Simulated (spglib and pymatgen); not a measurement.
The cell below is in an arbitrary setting: basis, origin, orientation and order of atoms are not standard.

```xyz
12
Lattice="-3.4101 4.3563 -0.7820 -5.8380 4.3084 11.2485 -2.0122 3.9086 12.0190" Properties=species:S:1:pos:R:3 pbc="T T T"
Cu    -4.7936     6.9955     9.9603
Fe    -7.7126     9.1497    15.5845
O     -3.7875     5.0412     3.9508
O     -6.8204     7.4420    20.2558
O     -5.1947     6.5012    11.6953
O     -2.0824     2.8631     4.3418
O     -7.2855     9.0886    13.4325
O     -8.1396     9.2108    17.7366
Pb    -8.5780     9.1409    19.8770
Pb    -3.4371     4.8022    12.0741
Sr    -6.3471     7.0324    17.6933
Sr    -5.6679     6.9108    14.2578
```

**Question.** Determine the space group and list the independent atoms.

**Answer.** Monoclinic, point group 2/m, Pearson symbol mP12; the primitive cell holds 12 atoms. Sites, in one of the equivalent choices of origin:

Space group P2/m (No. 10); a = 3.978 Å, b = 3.923 Å, c = 12.273 Å, α = 90.00°, β = 91.57°, γ = 90.00°

```tsv
atom	site	symmetry	x	y	z
Sr	2m	m	0.0171	0.0000	0.6428
Fe	1h	2/m	0.5000	0.5000	0.5000
Cu	1a	2/m	0.0000	0.0000	0.0000
Pb	2n	m	0.4979	0.5000	0.1432
O	2n	m	0.4824	0.5000	0.3211
O	1g	2/m	0.5000	0.0000	0.5000
O	1f	2/m	0.0000	0.5000	0.5000
O	2m	m	0.1232	0.0000	0.8559
```

The structure is the DFT-relaxed one (GGA, GGA+U or r2SCAN) of Materials Project entry mp-1218844. By spglib and pymatgen, symprec 0.01 Å.
